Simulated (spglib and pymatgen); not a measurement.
## Ba$_{2}$InIrO$_{6}$: one structure

Space group P-3m1 (No. 164); a = 5.936 Å, b = 5.936 Å, c = 14.833 Å, α = 90.00°, β = 90.00°, γ = 120.00°

| atom | site | symmetry | x | y | z |
|---|---|---|---|---|---|
| Ba | 2d | 3m. | 0.3333 | 0.6667 | 0.4102 |
| Ba | 2d | 3m. | 0.3333 | 0.6667 | 0.0964 |
| Ba | 2c | 3m. | 0.0000 | 0.0000 | 0.2485 |
| In | 2d | 3m. | 0.6667 | 0.3333 | 0.3465 |
| In | 1a | -3m. | 0.0000 | 0.0000 | 0.0000 |
| Ir | 1b | -3m. | 0.0000 | 0.0000 | 0.5000 |
| Ir | 2d | 3m. | 0.6667 | 0.3333 | 0.1568 |
| O | 6i | .m. | 0.3410 | 0.1705 | 0.0854 |
| O | 6i | .m. | 0.3153 | 0.1576 | 0.4224 |
| O | 6i | .m. | 0.5128 | 0.0256 | 0.2422 |

Primitive lattice vectors (Å):
```
 5.9363   0.0000   0.0000
-2.9682   5.1410   0.0000
 0.0000   0.0000  14.8331
```

Problem. Compute the reciprocal basis b1, b2, b3 (a_i·b_j = 2π δ_ij).

Solution. rows in 1/Å:
```
1.0584  0.6111  0.0000
0.0000  1.2222  0.0000
0.0000  0.0000  0.4236
```

Zone volume 0.5480 Å⁻³.

Problem. How many irreducible k-points remain of a Γ-centred 5×5×2 mesh, with time reversal?

Solution. 10 of 50.

Structure: Materials Project mp-638553, relaxed with DFT. By spglib and pymatgen, symprec 0.01 Å.
